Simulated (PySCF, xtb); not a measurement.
Cl2GeH, SMILES [Cl][GeH][Cl] (connectivity only; charge and spin as stated), charge +1, multiplicity 1.

GFN2-xTB (xtb 6.7.1) at its own geometry gives an orbital gap of 4.44 eV.

Coordinates come from a r2SCAN-D4/def2-TZVP optimisation. The multiplicity is an assumed one; other spin states were not compared. The isomer is the one that the SMILES or the coordinates give; other isomers of the formula were not compared.

Q: What does PBE/def2-TZVPD (PySCF) give? (Estimate from the structure and the level; the computed values follow.)

A: gap 4.30 eV (levels -14.17 and -9.86 eV).
